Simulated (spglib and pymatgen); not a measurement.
# EuIn$_{2}$(GeIr)$_{4}$: one structure

```yaml
crystal:
  lattice:
    - [-3.50681, 3.50681, 4.41384]
    - [3.50681, -3.50681, 4.41384]
    - [3.50681, 3.50681, -4.41384]
  atoms:
    - { symbol: Eu, position: [0.00000, 0.00000, 0.00000] }
    - { symbol: In, position: [0.50000, 0.00000, 0.50000] }
    - { symbol: In, position: [0.00000, 0.50000, 0.50000] }
    - { symbol: Ge, position: [0.12297, 0.12297, 0.63466] }
    - { symbol: Ge, position: [0.87703, 0.51169, 0.00000] }
    - { symbol: Ge, position: [0.48831, 0.48831, 0.36534] }
    - { symbol: Ge, position: [0.51169, 0.87703, 0.00000] }
    - { symbol: Ir, position: [0.55558, 0.24048, 0.00000] }
    - { symbol: Ir, position: [0.75952, 0.75952, 0.31510] }
    - { symbol: Ir, position: [0.24048, 0.55558, 0.00000] }
    - { symbol: Ir, position: [0.44442, 0.44442, 0.68490] }
```

Task: Give the reciprocal lattice vectors (with 2π) and the volume of the Brillouin zone.

Result: rows in 1/Å:
```
0.0000  0.8959  0.7118
0.8959  0.0000  0.7118
0.8959  0.8959  0.0000
```

Zone volume 1.142 Å⁻³.

Task: Reduce the Γ-centred 6×6×6 Monkhorst–Pack mesh by symmetry and time reversal: how many points are left?

Result: 30 of 216.

Task: Give a standard band path and its points in this reciprocal basis.

Result: One answer among several that fit: the path of Hinuma et al. (seekpath, lattice type tI2): Γ–X, X–P, P–N, N–Γ, Γ–M, M–S, S_0–Γ, X–R, G–M.

| point | k1 | k2 | k3 |
|---|---|---|---|
| Γ | 0.0000 | 0.0000 | 0.0000 |
| X | 0.0000 | 0.0000 | 0.5000 |
| P | 0.2500 | 0.2500 | 0.2500 |
| N | 0.0000 | 0.5000 | 0.0000 |
| M | 0.5000 | 0.5000 | -0.5000 |
| S | 0.4078 | 0.5922 | -0.4078 |
| S_0 | -0.4078 | 0.4078 | 0.4078 |
| R | -0.3156 | 0.3156 | 0.5000 |
| G | 0.5000 | 0.5000 | -0.3156 |

Structure: Materials Project mp-1095411, relaxed with DFT. (spglib and pymatgen; tolerance 0.01 Å.)
